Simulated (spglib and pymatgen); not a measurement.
**Tm₅Ni₂Sb in I4/mcm**

Space group I4/mcm (No. 140); a = b = 7.4755 Å, c = 13.1577 Å, α = β = γ = 90.00°

| atom | site | symmetry | x | y | z |
|---|---|---|---|---|---|
| Tm | 4c | 4/m.. | 0.0000 | 0.0000 | 0.0000 |
| Tm | 16l | ..m | 0.3436 | 0.1564 | 0.1360 |
| Ni | 8h | m.2m | 0.1320 | 0.3680 | 0.0000 |
| Sb | 4a | 422 | 0.0000 | 0.0000 | 0.2500 |

In the conventional cell, repeated periodically, the Ni atom at (0.1320, 0.3680, 0.0000) of the first cell is removed; no atom relaxes.

Problem. Give the symmetry of the changed crystal and its independent sites.

Solution. Orthorhombic, point group mm2 (order 4, from 16), Pearson symbol oS62. Geometry alone; nothing is said of energy. Sites in one of the equivalent settings:

Space group Amm2 (No. 38); a = 13.158 Å, b = 10.572 Å, c = 10.572 Å, α = 90.00°, β = 90.00°, γ = 90.00°

| atom | site | symmetry | x | y | z |
|---|---|---|---|---|---|
| Tm | 4d | m.. | 0.0000 | 0.2500 | 0.2500 |
| Tm | 8f | 1 | 0.1360 | 0.3436 | 0.0000 |
| Tm | 8f | 1 | 0.3640 | 0.1564 | 0.0000 |
| Tm | 4c | .m. | 0.1360 | 0.0000 | 0.8436 |
| Tm | 4c | .m. | 0.3640 | 0.0000 | 0.6564 |
| Tm | 4c | .m. | 0.1360 | 0.0000 | 0.1564 |
| Tm | 4c | .m. | 0.3640 | 0.0000 | 0.3436 |
| Ni | 4d | m.. | 0.0000 | 0.1320 | 0.0000 |
| Ni | 2a | mm2 | 0.0000 | 0.0000 | 0.3680 |
| Sb | 8f | 1 | 0.2500 | 0.2500 | 0.2500 |
| Tm | 4e | m.. | 0.5000 | 0.2500 | 0.2500 |
| Ni | 4e | m.. | 0.5000 | 0.1320 | 0.5000 |
| Ni | 2b | mm2 | 0.5000 | 0.5000 | 0.3680 |
| Ni | 2b | mm2 | 0.5000 | 0.5000 | 0.6320 |

Structure: Materials Project mp-1207984, relaxed with DFT. (spglib and pymatgen; tolerance 0.01 Å.)
